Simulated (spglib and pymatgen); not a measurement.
```cif
data_Cs4O24Ta4W4
_chemical_formula_sum 'Cs4 Ta4 W4 O24'
_space_group_name_H-M_alt 'Imma'
_space_group_IT_number 74
_space_group_name_Hall '-I 2b 2'
_cell_length_a 7.43137
_cell_length_b 7.45523
_cell_length_c 10.54415
_cell_angle_alpha 90.000
_cell_angle_beta 90.000
_cell_angle_gamma 90.000
loop_
_atom_site_label
_atom_site_type_symbol
_atom_site_symmetry_multiplicity
_atom_site_Wyckoff_symbol
_atom_site_fract_x
_atom_site_fract_y
_atom_site_fract_z
_atom_site_occupancy
Cs1 Cs 4 e 0.00000 0.75000 0.12573 1
Ta1 Ta 4 b 0.00000 0.00000 0.50000 1
W1 W 4 c 0.25000 0.25000 0.25000 1
O1 O 4 e 0.00000 0.25000 0.19106 1
O2 O 4 e 0.00000 0.25000 0.56292 1
O3 O 16 j 0.31124 0.06722 0.12703 1
```

Question: What layers does a cut along (011) meet, and what is the surface unit cell?

Answer: Surface mesh 7.431 Å × 7.450 Å, angle 119.9°, area 47.98 Å². The stacking repeats (up to a lateral shift) every 6.087 Å. Layers (atoms within 0.1 Å grouped), per mesh:

| layer | height (Å) | atoms | formal charge | gap to next (Å) |
|---|---|---|---|---|
| 1 | 0.01 | O3 | -6 | 0.41 |
| 2 | 0.43 | Cs | +1 | 0.76 |
| 3 | 1.18 | Ta | +5 | 0.76 |
| 4 | 1.94 | Cs | +1 | 0.41 |
| 5 | 2.35 | O3 | -6 | 1.51 |
| 6 | 3.86 | O3 | -6 | 0.36 |
| 7 | 4.23 | Ta W2 | +17 | 0.36 |
| 8 | 4.59 | O3 | -6 | 1.51 |

With formal charges Cs +1, Ta +5, W +6, O -2: every repeat unit of whole layers carries a dipole, Tasker type III (polar); the ideal cut needs charge compensation.

The structure is the DFT-relaxed one (GGA, GGA+U or r2SCAN) of Materials Project entry mp-1225854. Worked out with spglib and pymatgen to 0.01 Å.
